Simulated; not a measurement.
composition TiAl, cell Ti24Al24, first heated far above this temperature, then brought to it [in the run: it was liquid; mean temperature 2159 K (target 2160 K); density 3.11 g/cm³, volume +17 % from the start cell's; mean pressure -1.9 GPa against a target of 0; one k-point, which a denser mesh shifts by 0.0 GPa in pressure and 0.04 eV/Å in forces]. The atoms began on random sites, so units and networks may differ from a laboratory melt's. Bonds are counted up to Al-Al 3.86 Å, Al-Ti 3.94 Å, Ti-Ti 4.10 Å.

**Question.** What distribution of Al-Al-Al angles does PBE give?

**Answer.** mean 97°, standard deviation 34°.
```
angle (°) | p (1/°)
      1.5 |  0.0000
      4.5 |  0.0000
      7.5 |  0.0000
     10.5 |  0.0000
     13.5 |  0.0000
     16.5 |  0.0000
     19.5 |  0.0000
     22.5 |  0.0000
     25.5 |  0.0000
     28.5 |  0.0000
     31.5 |  0.0000
     34.5 |  0.0001
     37.5 | # 0.0005
     40.5 | ###### 0.0025
     43.5 | ############## 0.0055
     46.5 | #################### 0.0077
     49.5 | ########################## 0.0100
     52.5 | ############################# 0.0114
     55.5 | ############################## 0.0117
     58.5 | ############################# 0.0115
     61.5 | ########################## 0.0101
     64.5 | ######################## 0.0092
     67.5 | ###################### 0.0087
     70.5 | ##################### 0.0081
     73.5 | ################### 0.0075
     76.5 | ################### 0.0075
     79.5 | ################### 0.0075
     82.5 | #################### 0.0080
     85.5 | #################### 0.0080
     88.5 | ##################### 0.0083
     91.5 | ###################### 0.0086
     94.5 | ######################## 0.0092
     97.5 | ########################### 0.0104
    100.5 | ########################### 0.0107
    103.5 | ############################ 0.0109
    106.5 | ############################ 0.0110
    109.5 | ########################## 0.0102
    112.5 | ########################## 0.0103
    115.5 | ######################### 0.0097
    118.5 | ######################## 0.0092
    121.5 | ####################### 0.0088
    124.5 | #################### 0.0079
    127.5 | ################## 0.0072
    130.5 | ################# 0.0068
    133.5 | ################# 0.0067
    136.5 | ############### 0.0060
    139.5 | ############## 0.0053
    142.5 | ############# 0.0051
    145.5 | ############# 0.0050
    148.5 | ############ 0.0047
    151.5 | ########### 0.0043
    154.5 | ########### 0.0041
    157.5 | ########## 0.0039
    160.5 | ######### 0.0034
    163.5 | ######## 0.0030
    166.5 | ###### 0.0025
    169.5 | ##### 0.0021
    172.5 | #### 0.0014
    175.5 | ## 0.0009
    178.5 | # 0.0003
```
